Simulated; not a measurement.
This concerns the energy of one form of C over another. The value is E(A) − E(B), in meV per atom.

A: C (Ia-3), 8 atoms in the cell; this is a structure built by hand that this text hasn't matched to a measured one, k-point mesh 10×10×10 on the run's own vectors.
```yaml
crystal:
  lattice:
    - [-2.22741, 2.22741, 2.22741]
    - [2.22741, -2.22741, 2.22741]
    - [2.22741, 2.22741, -2.22741]
  atoms:
    - { symbol: C, position: [0.50000, 0.00000, 0.18814] }
    - { symbol: C, position: [0.68814, 0.68814, 0.68814] }
    - { symbol: C, position: [0.31186, 0.31186, 0.31186] }
    - { symbol: C, position: [0.00000, 0.81186, 0.50000] }
    - { symbol: C, position: [0.00000, 0.18814, 0.50000] }
    - { symbol: C, position: [0.50000, 0.00000, 0.81186] }
    - { symbol: C, position: [0.18814, 0.50000, 0.00000] }
    - { symbol: C, position: [0.81186, 0.50000, 0.00000] }
```

B: C (graphite, P6₃/mmc), 4 atoms in the cell, k-point mesh 18×18×6 on the run's own vectors.
```xyz
4
Lattice="2.4650 0.0000 0.0000 -1.2325 2.1348 0.0000 0.0000 0.0000 6.7411" Properties=species:S:1:pos:R:3 pbc="T T T"
C      0.0000     0.0000     1.6853
C      0.0000     0.0000     5.0558
C      0.0000     1.4232     1.6853
C      1.2325     0.7116     5.0558
```

Computed with an electronic-structure code (plane waves, PAW), its PAW set soft_1, cutoff 420 eV, 500 eV for r2SCAN. The structures are at rest with PBE+D3(BJ); other levels are single points on them. Neutral cells; Fermi-Dirac smearing of at most 0.05 eV in the solids, energies taken to zero width. The lattices are those relaxed with PBE+D3(BJ), so at other levels the solids can be strained, which adds to the spread. A dispersion term (D3(BJ), or D4 for r2SCAN) was computed beside these levels and is taken off wherever the name lacks it. Nuclei at rest; no vibrational terms. Cells are local rest points, mostly with their start's symmetry. No phonons were computed, so the higher form may be unstable once its symmetry is let go.

Task: What value does r2SCAN+D4 give?

Result: 825 meV/atom for A less B, so C (graphite, P6₃/mmc) (B) lies lower.

Task: What do the other levels give, and how wide is the spread?

Result: 
```json
[
 {"Functional": "PBE", "value (meV/atom)": "819", "less r2SCAN+D4": "-6"},
 {"Functional": "PBE+D3(BJ)", "value (meV/atom)": "779", "less r2SCAN+D4": "-46"}
]
```

The levels span 46 meV/atom, from PBE+D3(BJ) (779) to r2SCAN+D4 (825).

The program is a first-principles code.
